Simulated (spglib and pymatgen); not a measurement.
The cell below is in an arbitrary setting: basis, origin, orientation and order of atoms are not standard.

```cif
data_As8Zn8
_chemical_formula_sum 'As8 Zn8'
_space_group_name_H-M_alt 'P 1'
_space_group_IT_number 1
_cell_length_a 11.91944
_cell_length_b 10.47892
_cell_length_c 7.24500
_cell_angle_alpha 46.260
_cell_angle_beta 52.567
_cell_angle_gamma 92.215
loop_
_space_group_symop_operation_xyz
  'x, y, z'
loop_
_atom_site_label
_atom_site_type_symbol
_atom_site_fract_x
_atom_site_fract_y
_atom_site_fract_z
_atom_site_occupancy
As1 As 0.75227 0.95967 0.69680 1
As2 As 0.25227 0.16159 0.99488 1
As3 As 0.52497 0.73237 0.65140 1
As4 As 0.25227 0.66159 0.84618 1
As5 As 0.02497 0.43429 0.80078 1
As6 As 0.52497 0.23237 0.50270 1
As7 As 0.75227 0.45967 0.54810 1
As8 As 0.02497 0.93429 0.94948 1
Zn1 Zn 0.42669 0.36836 0.92426 1
Zn2 Zn 0.42669 0.86836 0.15442 1
Zn3 Zn 0.35055 0.02560 0.57332 1
Zn4 Zn 0.92669 0.10174 0.69088 1
Zn5 Zn 0.35055 0.52560 0.34316 1
Zn6 Zn 0.92669 0.60174 0.92104 1
Zn7 Zn 0.85055 0.79222 0.57654 1
Zn8 Zn 0.85055 0.29222 0.80670 1
```

Task: Find the space group, the conventional cell and the occupied Wyckoff positions.

Result: Orthorhombic, point group mmm, Pearson symbol oP16; the primitive cell holds 16 atoms. Sites, in one of the equivalent choices of origin:

Space group Pbca (No. 61); a = 5.680 Å, b = 7.245 Å, c = 7.571 Å, α = 90.00°, β = 90.00°, γ = 90.00°

| atom | site | symmetry | x | y | z |
|---|---|---|---|---|---|
| Zn | 8c | 1 | 0.4619 | 0.3849 | 0.3667 |
| As | 8c | 1 | 0.1363 | 0.0743 | 0.1010 |

Coordinates from mp-7372 of the Materials Project (computed, not measured). (spglib and pymatgen; tolerance 0.01 Å.)
